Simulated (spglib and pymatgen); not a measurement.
A powder of CsVBr3 is hexagonal.

Simulated powder pattern, Cu Kα, λ = 1.54184 Å (kinematic, ideal powder, no thermal factors, no anomalous dispersion; the 18 strongest lines at most, above 1 %, up to 2θ = 90°):

```json
[
 {"2θ (°)": "13.40", "I/Imax (%)": "6.4"},
 {"2θ (°)": "19.20", "I/Imax (%)": "6.8"},
 {"2θ (°)": "23.33", "I/Imax (%)": "9.3"},
 {"2θ (°)": "27.00", "I/Imax (%)": "12"},
 {"2θ (°)": "27.55", "I/Imax (%)": "22"},
 {"2θ (°)": "30.38", "I/Imax (%)": "100"},
 {"2θ (°)": "38.96", "I/Imax (%)": "27"},
 {"2θ (°)": "45.90", "I/Imax (%)": "6.0"},
 {"2θ (°)": "47.69", "I/Imax (%)": "23"},
 {"2θ (°)": "50.52", "I/Imax (%)": "23"},
 {"2θ (°)": "55.97", "I/Imax (%)": "17"},
 {"2θ (°)": "57.60", "I/Imax (%)": "15"},
 {"2θ (°)": "63.21", "I/Imax (%)": "6.0"},
 {"2θ (°)": "72.01", "I/Imax (%)": "7.8"},
 {"2θ (°)": "77.32", "I/Imax (%)": "11"},
 {"2θ (°)": "77.95", "I/Imax (%)": "12"},
 {"2θ (°)": "79.50", "I/Imax (%)": "6.2"},
 {"2θ (°)": "82.89", "I/Imax (%)": "5.4"}
]
```

### Question
Assign Miller indices and find the cell.

### Answer
Centring P, a = b = 7.627 Å, c = 6.475 Å, α = β = 90.00°, γ = 120.00°. Lines: 13.40° (1 0 -1 0), 19.20° (1 0 -1 1), 23.33° (1 1 -2 0), 27.00° (2 0 -2 0), 27.55° (0002), 30.38° (2 0 -2 1), 38.96° (2 0 -2 2), 45.90° (2 1 -3 2), 47.69° (2 2 -4 0), 50.52° (2 0 -2 3), 55.97° (2 2 -4 2), 57.60° (4 0 -4 1), 63.21° (4 0 -4 2), 72.01° (4 0 -4 3), 77.32° (2 2 -4 4), 77.95° (4 2 -6 1), 79.50° (2 0 -2 5), 82.89° (4 2 -6 2). The structure behind the pattern has space group P6₃/mmc (No. 194); the lines alone need not fix it.

Coordinates from mp-23038 of the Materials Project (computed, not measured). Worked out with spglib and pymatgen to 0.01 Å.
